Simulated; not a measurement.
# A defect in a wire: armchair graphene nanoribbon (N = 4, H edges), vacancy of one C, part 2 of 5

Wanted: the relaxed defect and the transmission past it, beside the channels of the perfect wire.

DFT PBE, plane waves, PAW; relaxation of a wire's period (the session's first sound run).

So far. Step 2 (The relaxed wire): The cell's length comes to 4.324 Å with spin left out.

**3. The wire at its relaxed period**

This step: DFT PBE, plane waves, PAW; channels and complex bands of a perfect wire.

At the relaxed period the Bloch states of the perfect wire are found at each energy: those that move forward count the open channels, and those that decay describe how a disturbance dies away inside the wire itself. An energy step of 0.05 eV is too coarse for the program's thermal average, and saves time.

The input, input.yaml:

```yaml
crystal:
  lattice:
    - [12.543, 0.0, 0.0]
    - [0.0, 7.0, 0.0]
    - [0.0, 0.0, 4.3239214654]
  atoms:
    - { symbol: C, position: [0.354757898, 0.5, 0.008257469] }
    - { symbol: C, position: [0.548978844, 0.5, 0.999325096] }
    - { symbol: C, position: [0.354757898, 0.5, 0.325075864] }
    - { symbol: C, position: [0.548978844, 0.5, 0.334008238] }
    - { symbol: H, position: [0.72172716, 0.5, 0.389700582] }
    - { symbol: H, position: [0.278237967, 0.5, 0.443632751] }
    - { symbol: C, position: [0.450986283, 0.5, 0.499325096] }
    - { symbol: C, position: [0.645207229, 0.5, 0.508257469] }
    - { symbol: C, position: [0.450986283, 0.5, 0.834008238] }
    - { symbol: C, position: [0.645207229, 0.5, 0.825075864] }
    - { symbol: H, position: [0.278237967, 0.5, 0.889700582] }
    - { symbol: H, position: [0.72172716, 0.5, 0.943632751] }
kpoints:
  mp_grid: { grid: [1, 1, 19] }
scf:
  occupations: { method: fermi_dirac, width: 0.05 }
hamiltonian:
  xc: pbe
output:
  transmission:
    e_range: [-1.5, 1.5]
    de: 0.05
    kmesh: [1, 1]
    reduced_basis: true
    leads: [[0, 0]]
basis:
  ecutwfc: "340 eV"
```

Started as:

```bash
$ dft run input.yaml --threads 4 --pin off --max-ram 16384MiB --backend cpu --events-out ev --progress --plain --runs-dir out
```

Numbers of over 12 decimals in the logs are rounded to 6 here.

The log of the run:

```text
Warning: basis.ecutwfc = 340 eV is below the records' recommended 420 eV, and the density's cutoff is lower with it unless basis.ecutrho_ratio is high enough to keep the records' density cutoff: compare with a run at a higher cutoff
[...]
Crystal: 12 atoms, lattice volume = 379.645 Å³
Basis set: ecut = 340 eV, 5417 PW (Γ)
Bands: 30, of which v1, the nominal top of the filled ones, is band 18 counted from 1 (17 counted from 0)
Symmetry: 8 space group operations
[...]
k-points: 10 of 19
[...]
SCF iter   1: F=—  HF=-2070.469368 eV  |F-HF|=—  |Δ(HF+E_count)|=         —  Δρ=2.83e-3  dr2=4.79e-2  ethr=1.77e-3  ⟨swp⟩=6.4  Hψ=1631  notcnv=0  defer=16
[...]
SCF iter   6: F=-2070.464839 eV  HF=-2070.464839 eV  |F-HF|=1.64e-8  |Δ(HF+E_count)|=   1.94e-6  Δρ=3.74e-6  dr2=3.16e-8  ethr=2.78e-10  ⟨swp⟩=13.5  Hψ=1790  notcnv=0
SCF 1 converged in 6 iterations: F = -2070.464839 eV  dr2 = 3.16e-8
[...]
transmission: 5 of 30 steps passed
transmission: 10 of 30 steps passed
[...]
transmission: 30 of 30 steps passed
SCF converged after 6 iterations
Free energy (F): -2070.464839 eV
[...]
Internal energy: -2070.464839 eV  (E = F + TS)
E sigma→0 (E₀):  -2070.464839 eV
Fermi energy:    -1.614360 eV
[...]
--- Band table (eV; the first three rows and the last of 10) ---
  k-point 0: bands = [... 14 lower, -5.7490, -5.0872, -3.0160, -2.8574, -0.3943, -0.2800, 1.1237, 1.7328, ... 8 higher]
  k-point 1: bands = [... 14 lower, -5.7583, -5.1234, -3.1399, -2.8863, -0.2695, -0.2586, 1.1445, 1.7549, ... 8 higher]
  k-point 2: bands = [... 14 lower, -5.7964, -5.2282, -3.4511, -2.9710, -0.2353, 0.0881, 1.2070, 1.8203, ... 8 higher]
  k-point 9: bands = [... 14 lower, -6.7426, -6.4083, -4.7454, -4.5047, 0.9105, 1.1977, 2.8373, 3.1873, ... 8 higher]
--- Transmission ---
  basis      : 625 plane waves across, 5 finite elements along
  points     : 1, standing for a mesh of 1 x 1
  energies   : 61 from -1.500000 to 1.500000 eV about the Fermi level, 0.050000 eV apart; the leads are filled to 0.000000 eV, and channels, transmission and decay are at 0.000000 eV
  crystal 0  : C8H4, at the sites [0, 0], period 4.3239 Å: whole cells are its period
    offset         : up to 0.0000 Å between an atom of the period and one for which it stands
    channels       : 0.000000e0 a spin
    conductance    : none, the energies end too early or step too widely for 300 K: set another output.transmission.e_range or a lower de, or, where they end at an eighth of basis.ecutwfc, a higher one
    slowest decay  : 0.1662 /Å at (0.0000, 0.0000)
```

Wall time 19 s (4 threads of Arm Neoverse V2, shared host); peak memory 0.81 GiB; 64 s of CPU time.

This step gave:

```yaml
channels_at_the_energy_nearest_the_fermi_level_one_spin: 0
slowest_decay_in_the_lead_at_the_energy_nearest_the_fermi_level: 0.1662 Å⁻¹
band_gap: 2.463 eV
```

Table of open channels of the lead, one spin by energy, zero at the Fermi level:

```
energy (eV)  open channels of the lead, one spin
      -1.50                                    2
      -1.40                                    1
      -1.30                                    1
      -1.20                                    0
      -1.10                                    0
      -1.00                                    0
      -0.90                                    0
      -0.80                                    0
      -0.65                                    0
      -0.55                                    0
      -0.45                                    0
      -0.35                                    0
      -0.25                                    0
      -0.15                                    0
      -0.05                                    0
       0.00                                    0
       0.05                                    0
       0.15                                    0
       0.25                                    0
       0.35                                    0
       0.45                                    0
       0.55                                    0
       0.65                                    0
       0.80                                    0
       0.90                                    0
       1.00                                    0
       1.10                                    0
       1.20                                    0
       1.30                                    1
       1.40                                    2
       1.50                                    2
```

The slowest values at each energy, most degenerate partners merged, listed up to 1.5 1/Å. Table of Im kz of the slowest decaying states by energy, zero at the Fermi level:

```
energy (eV)  decay 1 (Å⁻¹)  decay 2 (Å⁻¹)  decay 3 (Å⁻¹)  decay 4 (Å⁻¹)
     -1.400         0.0250          0.466          0.484          0.556
     -1.200         0.0936          0.102          0.478          0.492
     -1.000          0.124          0.223          0.489          0.498
     -0.800          0.143          0.297          0.497          0.504
     -0.600          0.156          0.358          0.505          0.509
     -0.400          0.164          0.418          0.511          0.513
     -0.200          0.167          0.514          0.516          0.516
      0.000          0.166          0.504          0.518          0.520
      0.200          0.162          0.490          0.520          0.523
      0.400          0.153          0.471          0.522          0.525
      0.600          0.140          0.448          0.522          0.525
      0.800          0.120          0.417          0.522          0.525
      1.000         0.0893          0.377          0.521          0.523
      1.200         0.0198          0.314          0.520          0.520
      1.400          0.420          0.516          0.518          0.563
```

By hand: a barrier of this wire, of length L, would pass T ∝ exp(−2κL) at this energy; with κ = 0.166 Å⁻¹ one decade takes ln 10 / (2κ) = 6.93 Å.

At the computed energy nearest the Fermi level there are 0 channels a spin; the gap is 2.46 eV.

(Continued in part 3 of 5.)

[Logs are printed without paths, hosts, clocks, repeated set-up lines and the standing remarks that a program may print on its own settings, such as how far it seeks lower states.]

[Hosts, paths, dates, database ids (printed as entryN), source tags and the programs' standing remarks are cut or masked in the printed files.]
